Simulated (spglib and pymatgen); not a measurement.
Space group Pnma (No. 62); a = 5.6449 Å, b = 7.4978 Å, c = 5.2098 Å, α = β = γ = 90.00°

```
atom  site  symmetry       x       y       z
----  ----  --------  ------  ------  ------
Er      4c       .m.  0.0727  0.2500  0.9792
V       4b        -1  0.0000  0.0000  0.5000
O       8d         1  0.1884  0.5595  0.1919
O       4c       .m.  0.4518  0.2500  0.1210
```

Q: Do the factor-group analysis of the Γ-point phonons.

A: Point group mmm, 20 atoms in the primitive cell, 60 modes. Γ = 7Ag + 5B1g + 7B2g + 5B3g + 8Au + 10B1u + 8B2u + 10B3u. Acoustic: B1u + B2u + B3u. IR active: 9B1u + 7B2u + 9B3u. Raman active: 7Ag + 5B1g + 7B2g + 5B3g. Silent: 8Au. (Labels as in phonopy's character tables, standard setting.)

Q: Can this crystal be polar, piezoelectric or chiral, and how many independent tensor components has it?

A: 
```
Item                                                                                   Result
------------------------  -------------------------------------------------------------------
Point group                                                                               mmm
Centre of inversion                                                                       yes
Chiral (Sohncke) group                                                                     no
Spontaneous polarisation                                                            forbidden
Dielectric tensor                                       3 independent; non-zero ε11, ε22, ε33
Piezoelectric tensor                                                                 all zero
Elastic tensor            9 independent; non-zero C11, C12, C13, C22, C23, C33, C44, C55, C66
```

(Cartesian frame: a along x, b in the xy plane; Voigt indices.)

Structure: Materials Project mp-19205, relaxed with DFT. Worked out with spglib and pymatgen to 0.01 Å.
